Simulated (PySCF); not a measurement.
Dichlorodifluoromethane, SMILES FC(Cl)(F)Cl, singlet at its PBE0/def2-SVP optimised geometry (Å):

```
5

F     -1.1007     0.9197     0.0000
C     -0.6635    -0.3278     0.0000
F     -1.1004    -0.9197    -1.0983
Cl    -1.3038    -1.1702     1.4117
Cl     1.1007    -0.3278     0.0000
```

Level of theory: PBE0/def2-TZVP run with PySCF.

Map of the LUMO amplitude (bohr^(-3/2)) on the plane z = 0.6 Å; orbital energy -0.71 eV, overall sign arbitrary:

```
|---------------------------|
|---------------------------|
|---------------------------|
|---------------------------|
|---------------------------|
|---------------------------|
|---------------------------|
|---------------------------|
|----------::---------------|
|--------::::--:::----------|
|-------::::---::::--===----|
|------:::--==-::.:--====---|
|-----:::-=+++=-...:======--|
|----::::-+*%#+-.  :=++===--|
|----::::-+%@@*-.  :=++===--|
|---:::..-+%@@*-.  :==+===--|
|---:::..:=*##+-.  :-=====--|
|----::. .:=++=-:..:-====---|
|----::.  .:---::.::--==----|
|-----::...:::::::::--------|
|------::..::::::::---------|
|-------:::::::::-----------|
|--------::::::-------------|
|---------------------------|
|---------------------------|
|---------------------------|
|---------------------------|
```
Scale: ten equal steps from -0.114 (start of ' ') to 0.224 (end of '@'), in the order ' .:-=+*#%@'; x runs from -3.50 to 3.50, y from -3.50 (bottom) to 3.50 (top).
